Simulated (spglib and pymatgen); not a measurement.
Space group C2/m (No. 12); a = 13.8527 Å, b = 3.4590 Å, c = 8.5402 Å, α = γ = 90.00°, β = 100.17°

```tsv
atom	site	symmetry	x	y	z
Ho	4i	m	0.0331	0.0000	0.8129
Ho	4i	m	0.1910	0.5000	0.1373
Ho	4i	m	0.3650	0.0000	0.5124
O	4i	m	0.3253	0.5000	0.0302
O	2b	2/m	0.0000	0.5000	0.0000
O	4i	m	0.1276	0.0000	0.2822
O	4i	m	0.2059	0.0000	0.6237
O	4i	m	0.4708	0.0000	0.3435
```

Q: Which reflections appear in the electron diffraction pattern down [010]?

A: one of each Friedel pair, out to 0.47 1/Å (kinematic intensities, thin crystal, no double diffraction; above 0.5 % of the strongest):

```tsv
hkl	g (1/Å)	d (Å)	I (%)
2 0 -1	0.172	5.822	1.8
201	0.205	4.890	1.5
002	0.238	4.203	0.5
2 0 -2	0.257	3.898	4.4
4 0 -1	0.296	3.373	0.7
202	0.301	3.325	16
401	0.335	2.981	97
4 0 -2	0.344	2.911	100
003	0.357	2.802	52
2 0 -3	0.361	2.769	1.5
203	0.409	2.444	1.7
4 0 -3	0.420	2.381	1.0
6 0 -1	0.435	2.298	2.2
600	0.440	2.273	28
6 0 -2	0.462	2.165	8.5
2 0 -4	0.473	2.116	2.1
```

Structure: Materials Project mp-558336, relaxed with DFT. By spglib and pymatgen, symprec 0.01 Å.
